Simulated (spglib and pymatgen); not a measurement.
## Ca2Bi in I4/mmm

Space group I4/mmm (No. 139); a = 4.8511 Å, b = 4.8511 Å, c = 17.0153 Å, α = 90.00°, β = 90.00°, γ = 90.00°

| atom | site | symmetry | x | y | z |
|---|---|---|---|---|---|
| Ca | 4e | 4mm | 0.0000 | 0.0000 | 0.3258 |
| Ca | 4c | mmm. | 0.0000 | 0.5000 | 0.0000 |
| Bi | 4e | 4mm | 0.0000 | 0.0000 | 0.1362 |

Problem. What layers does a cut along (001) meet, and what is the surface unit cell?

Solution. Surface mesh 4.851 Å × 4.851 Å, angle 90.0°, area 23.53 Å². The stacking repeats (up to a lateral shift) every 8.508 Å. Layers (atoms within 0.1 Å grouped), per mesh:

```json
[
 {"layer": "1", "height (Å)": "0.00", "atoms": "Ca", "gap to next (Å)": "0.65"},
 {"layer": "2", "height (Å)": "0.65", "atoms": "Bi", "gap to next (Å)": "2.32"},
 {"layer": "3", "height (Å)": "2.96", "atoms": "Ca2", "gap to next (Å)": "2.32"},
 {"layer": "4", "height (Å)": "5.28", "atoms": "Bi", "gap to next (Å)": "0.65"},
 {"layer": "5", "height (Å)": "5.93", "atoms": "Ca", "gap to next (Å)": "2.58"}
]
```

Structure: Materials Project mp-569535, relaxed with DFT. By spglib and pymatgen, symprec 0.01 Å.
